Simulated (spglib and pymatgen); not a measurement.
EuIn₄ structure problem

Space group C2/m (No. 12); a = 12.498 Å, b = 4.944 Å, c = 9.786 Å, α = γ = 90.00°, β = 112.78°

```tsv
atom	site	symmetry	x	y	z
Eu	4i	m	0.1476	0.0000	0.7017
In	4i	m	0.4352	0.0000	0.0949
In	4i	m	0.1726	0.0000	0.3600
In	4i	m	0.0711	0.5000	0.4135
In	4i	m	0.1734	0.0000	0.0581
```

### Question
List the spots of the zero-order Laue zone for the beam along [001].

### Answer
one of each Friedel pair, out to 0.69 1/Å (kinematic intensities, thin crystal, no double diffraction; above 0.5 % of the strongest):

```tsv
hkl	g (1/Å)	d (Å)	I (%)
310	0.330	3.033	67
3 -1 0	0.330	3.033	67
400	0.347	2.881	18
020	0.405	2.472	100
510	0.479	2.089	15
5 -1 0	0.479	2.089	15
600	0.521	1.920	3.4
420	0.533	1.876	9.3
4 -2 0	0.533	1.876	9.3
710	0.640	1.562	22
7 -1 0	0.640	1.562	22
620	0.659	1.517	2.2
6 -2 0	0.659	1.517	2.2
330	0.660	1.514	21
3 -3 0	0.660	1.514	21
800	0.694	1.440	12
```

The structure is the DFT-relaxed one (GGA, GGA+U or r2SCAN) of Materials Project entry mp-638253. By spglib and pymatgen, symprec 0.01 Å.
